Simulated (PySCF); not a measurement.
Gas-phase reaction: SiHF3 + F ⇌ SiF3 + HF

Energies from PySCF, thermal terms from the rigid-rotor harmonic-oscillator model, ideal gas at 1 bar. 'Table' is the NASA 1993 thermochemical table (part measured, part estimated). After a fit of one offset per element over all species, the range-separated, M06-2X, PBE0/def2-QZVP and CCSD(T)/def2-TZVPP enthalpies, where run, lie to one side of the table for SiF3 (+99 kJ/mol): a fault of the table's entry, another state or a shared error of the levels is possible; this was not checked at source. † marks an energy on the PBE0/def2-TZVP geometry and frequencies; other levels use their own. 6-31G* has spherical d functions here. Open shells (unrestricted): F (multiplicity 2, electronic degeneracy 6), SiF3 (multiplicity 2); the rest are closed-shell singlets. Spin-orbit splitting is ignored; it lowers the true energy and changes the entropy of F. B3LYP is the form with VWN-RPA correlation. For this reaction the table lies outside the span of B3LYP, CCSD(T), M06-2X, MP2, PBE0, r2SCAN, ωB97M-V, ωB97X-V in their largest bases here; which side is off was not settled. The harmonic model lacks anharmonicity and excited electronic states, which grow with temperature; levels with a mode under 35 cm⁻¹ are left out. The table's entry may be an old estimate for SiHF3, SiF3 (not checked at source).

log10 K (1 bar standard state):

```json
[
 {"T (K)": "500", "table": "25.8", "B3LYP/6-31G*": "11.4", "B3LYP/def2-TZVP†": "15.7", "BLYP/def2-TZVP†": "17.8", "HF/6-31G*": "0.9"},
 {"T (K)": "800", "table": "16.5", "B3LYP/6-31G*": "7.5", "B3LYP/def2-TZVP†": "10.2", "BLYP/def2-TZVP†": "11.4", "HF/6-31G*": "0.9"},
 {"T (K)": "1000", "table": "13.3", "B3LYP/6-31G*": "6.2", "B3LYP/def2-TZVP†": "8.3", "BLYP/def2-TZVP†": "9.3", "HF/6-31G*": "0.9"},
 {"T (K)": "1200", "table": "11.3", "B3LYP/6-31G*": "5.3", "B3LYP/def2-TZVP†": "7.0", "BLYP/def2-TZVP†": "7.9", "HF/6-31G*": "0.9"},
 {"T (K)": "2500", "table": "5.7", "B3LYP/6-31G*": "2.8", "B3LYP/def2-TZVP†": "3.6", "BLYP/def2-TZVP†": "4.0", "HF/6-31G*": "0.7"}
]
```
Ten kJ in ΔG° is worth 1.04 decades in K at 500 K and 0.21 at 2500 K.
